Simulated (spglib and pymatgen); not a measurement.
```cif
data_AlPPt5
_chemical_formula_sum 'Al1 P1 Pt5'
_space_group_name_H-M_alt 'P4/mmm'
_space_group_IT_number 123
_space_group_name_Hall '-P 4 2'
_cell_length_a 3.91759
_cell_length_b 3.91759
_cell_length_c 6.82861
_cell_angle_alpha 90.000
_cell_angle_beta 90.000
_cell_angle_gamma 90.000
loop_
_atom_site_label
_atom_site_type_symbol
_atom_site_symmetry_multiplicity
_atom_site_Wyckoff_symbol
_atom_site_fract_x
_atom_site_fract_y
_atom_site_fract_z
_atom_site_occupancy
Al1 Al 1 c 0.50000 0.50000 0.00000 1
P1 P 1 b 0.00000 0.00000 0.50000 1
Pt1 Pt 4 i 0.00000 0.50000 0.28708 1
Pt2 Pt 1 a 0.00000 0.00000 0.00000 1
```

Describe the stacking of atomic layers parallel to (100) and the surface mesh of an ideal cut.

Surface mesh 3.918 Å × 6.829 Å, angle 90.0°, area 26.75 Å². The stacking repeats (up to a lateral shift) every 3.918 Å. Layers (atoms within 0.1 Å grouped), per mesh:

| layer | height (Å) | atoms | gap to next (Å) |
|---|---|---|---|
| 1 | 0.00 | P Pt3 | 1.96 |
| 2 | 1.96 | Al Pt2 | 1.96 |

Coordinates from mp-1025271 of the Materials Project (computed, not measured). Worked out with spglib and pymatgen to 0.01 Å.
